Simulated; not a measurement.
# Unnamed-code run on TiO (P1, 2 atoms in the cell): self-consistent single point

Computed with PBEsol, PAW files made with PBE (plane waves; the unnamed code).

Input as run:

Input for the unnamed code:
```yaml
crystal:
  lattice:
    - [2.81016000, 0.00000000, 0.00000000]
    - [-1.40508000, 2.43367000, 0.00000000]
    - [0.00000000, 0.00000000, 2.82385000]
  atoms:
    - { symbol: Ti, position: [0.67449000, 0.34184600, -0.00746300] }
    - { symbol: O, position: [-0.00782300, -0.00851300, 0.50746300] }
kpoints:
  mp_grid: { grid: [11, 11, 10] }
hamiltonian:
  xc: pbesol
  pseudopotentials: { paw: { folder: ./paw }, kind: paw }
scf:
  occupations: { method: fermi_dirac, width: 0.1 }
output:
  forces: true
  eigenvalues: true
  stress: true
```

Log, with long lists cut:

```
WARN basis.ecutwfc = 420 eV, the default
WARN dft: RAYON_NUM_THREADS=1 ignored (pool sized by the plan → 1); use --threads N
Pseudopotentials: kind: paw
Pseudopotential: Ti, paw, valence charge 12
Pseudopotential: O, paw, valence charge 6
Crystal: 2 atoms, lattice volume = 19.312 Å³
Basis set: ecut = 420 eV, 393 PW (Γ), exchange–correlation on 40×40×40 points (8 copies of the dense FFT grid, shifted against one another)
Bands: 13, of which v1, the nominal top of the filled ones, is band 9 counted from 1 (8 counted from 0)
Symmetry: 1 space group operations
Space group: P1 (ITA 1), of the structure as read, at distance tolerance 2.7e-5 Å
k-points: 606 of 1210 (time reversal used)
PAW frozen core: Ti, regenerated for the run's functional, and the local potential with it
PAW frozen core: O, regenerated for the run's functional, and the local potential with it
Initial density: superposition of atomic densities (chi_scale 0.1, normalization cell, long waves kept (reshape's long-wave potential 0.00 eV rms))
Initial wavefunctions: pseudopotential atomic-orbital guess
Eigensolver: davidson
Functional: x = pbesol(κ = 0.804, μ = 0.12345679012345678), c = pbesol(β = 0.046)
SCF iter   1: F=—  HF=-3038.051334 eV  |F-HF|=—  |Δ(HF+E_count)|=         —  Δρ=1.39e-1  dr2=3.58e0  ethr=3.10e-3  ⟨swp⟩=4.8  Hψ=38773  notcnv=0
all-band conjugate gradients solve this SCF's bands
preconditioner: auto → none
SCF iter   2: F=—  HF=-3037.720849 eV  |F-HF|=—  |Δ(HF+E_count)|=   3.30e-1  Δρ=8.50e-2  dr2=1.57e0  ethr=3.10e-3  ⟨swp⟩=2.0  Hψ=14921  notcnv=0
SCF iter   3: F=—  HF=-3037.414831 eV  |F-HF|=—  |Δ(HF+E_count)|=   3.06e-1  Δρ=1.69e-2  dr2=5.93e-2  ethr=3.10e-3  ⟨swp⟩=2.1  Hψ=13152  notcnv=0
SCF iter   4: F=—  HF=-3037.400679 eV  |F-HF|=—  |Δ(HF+E_count)|=   1.42e-2  Δρ=4.76e-3  dr2=3.72e-3  ethr=3.30e-4  ⟨swp⟩=2.5  Hψ=16438  notcnv=0
SCF iter   5: F=—  HF=-3037.399608 eV  |F-HF|=—  |Δ(HF+E_count)|=   1.07e-3  Δρ=7.22e-4  dr2=3.77e-5  ethr=2.07e-5  ⟨swp⟩=2.0  Hψ=15126  notcnv=0
SCF iter   6: F=—  HF=-3037.399602 eV  |F-HF|=—  |Δ(HF+E_count)|=   6.21e-6  Δρ=1.11e-4  dr2=1.40e-6  ethr=2.09e-7  ⟨swp⟩=2.0  Hψ=13097  notcnv=0
SCF iter   7: F=-3037.399601 eV  HF=-3037.399601 eV  |F-HF|=1.26e-9  |Δ(HF+E_count)|=   2.54e-7  Δρ=1.42e-5  dr2=1.56e-8  ethr=5.56e-10  ⟨swp⟩=5.7  Hψ=35778  notcnv=0
SCF 1 converged in 7 iterations: F = -3037.399601 eV  dr2 = 1.56e-8
SCF converged after 7 iterations
Free energy (F): -3037.399601 eV
Harris-Foulkes:  -3037.399601 eV  (|F-HF|=1.26e-9)
Internal energy: -3037.395729 eV  (E = F + TS)
E sigma→0 (E₀):  -3037.397665 eV
Entropy (-TS):   -0.003873 eV (-1.936 meV/atom)
Fermi energy:    16.826689 eV
--- Per-component energies (eV) ---
  E_band       = -100.549683
  E_kinetic    = 451.595981
  E_local      = -959.257559  (includes V_loc(G=0)·N_el)
  E_nonlocal   = 115.332006
  E_hartree    = 372.824108
  E_xc         = -187.273339
  E_vxc        = -237.589748  (∫ρ·V_xc dr)
  E_paw        = -1174.120967  (= ΣΔE_a)
  E_vpaw       = -216.278313  (= ΣTr[D̂ρ^β])
  E_aug_tail   = 0.000684  (compensation charges beyond the density's cutoff)
  E_ewald      = -1656.671316
  E_core_change = 0.174672  (= ΣΔE_core)
  E_smearing   = -0.003873  (= −TS)
  E_closure    = 0.000000  (closes the sum)
  Σ components = -3037.399601   (vs F -3037.399601, Δ=0.00e0)
--- Forces (eV/Å), atoms counted from 1 ---
  atom   1  Ti    -0.16421635    -0.36574316     0.45595540
  atom   2  O      0.16421982     0.36575029    -0.45592369
  max |Σ_I F_I| component: 3.17e-5 eV/Å
--- Stress (GPa, compression-positive) ---
       -5.346296       0.044304      -0.253332
        0.044304      -5.078296      -0.595244
       -0.253332      -0.595245      -6.909441
  P = ⅓ Tr σ = -5.7780 GPa (-57.780 kbar)
  The stress holds the Pulay correction. Without it, at fixed plane waves, as pw.x and ABINIT print it: P = -6.2556 GPa
--- Band table (eV; the first three rows and the last of 606) ---
  k-point 0: bands = ["-40.6372", "-16.9310", "-16.5583", "-16.5579", "-4.9902", "11.1743", "11.2127", "11.3668", "13.9235", "18.2367", "18.5067", "18.6976", "18.9665"]
  k-point 1: bands = ["-40.6303", "-17.0039", "-16.5533", "-16.5528", "-4.8735", "10.7611", "11.2259", "11.2399", "14.4463", "17.9658", "18.1822", "18.7664", "19.2188"]
  k-point 2: bands = ["-40.6121", "-17.1902", "-16.5405", "-16.5391", "-4.5640", "9.6329", "11.2965", "11.3595", "15.4447", "17.4381", "17.6207", "19.2118", "19.3874"]
  k-point 605: bands = ["-40.5012", "-17.3354", "-16.8692", "-16.7626", "-3.7671", "8.1823", "10.3423", "11.0163", "14.9812", "18.0617", "18.6001", "19.4940", "19.8502"]
```

The run converged in 7 iterations.

The starting cell comes from a database of computed structures (which also holds hypothetical and non-ambient phases and stackings), without a prior relaxation at this level. Its atoms were displaced at random from the sites of space group no. 187. Spin polarisation is off, so a magnetic state, if there is one, cannot be reached. With a pressure of about -6 GPa the cell is away from its equilibrium volume at this level. The unnamed code's pressure includes its estimate of the finite-basis (Pulay) stress.
